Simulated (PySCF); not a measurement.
C₄H₅ClSi, SMILES C=CC#C[SiH2]Cl.

Coordinates come from a r2SCAN-D4/def2-SVP optimisation. The geometry has at least one imaginary mode, so it is a saddle point at that level. This is a generated structure with no PubChem entry under its InChIKey; it may be hypothetical.

Two levels are set side by side: PBE/def2-TZVP (PySCF) and ωB97X/def2-TZVP (PySCF). Same geometry, gas phase. Differences are taken from unrounded values.

```csv
quantity,ωB97X
orbital gap (eV),10.04
highest occupied level (eV),-9.60
lowest empty level (eV),0.45
dipole moment (D),2.36
mean polarisability (bohr³),87.8
```

**Question.** What does PBE give, and how far is it from ωB97X? (The exact figures need the calculation; the answer reports its results.)

**Answer.** 
```json
[
 {"quantity": "orbital gap (eV)", "PBE": "3.85", "PBE minus ωB97X": "-6.20"},
 {"quantity": "highest occupied level (eV)", "PBE": "-6.37", "PBE minus ωB97X": "3.22"},
 {"quantity": "lowest empty level (eV)", "PBE": "-2.53", "PBE minus ωB97X": "-2.97"},
 {"quantity": "dipole moment (D)", "PBE": "2.23", "PBE minus ωB97X": "-0.13"},
 {"quantity": "mean polarisability (bohr³)", "PBE": "93.4", "PBE minus ωB97X": "5.6"}
]
```

PBE's occupied levels lie high since its potential decays too fast outside the molecule; exact exchange lowers them and widens the gap. Loosely held outer electrons make PBE densities more polarisable. Differences between two approximate levels are no errors against the true value.

Rough cost on one machine, each run with all the roots and properties that it gave: ωB97X against PBE within a factor of 2.
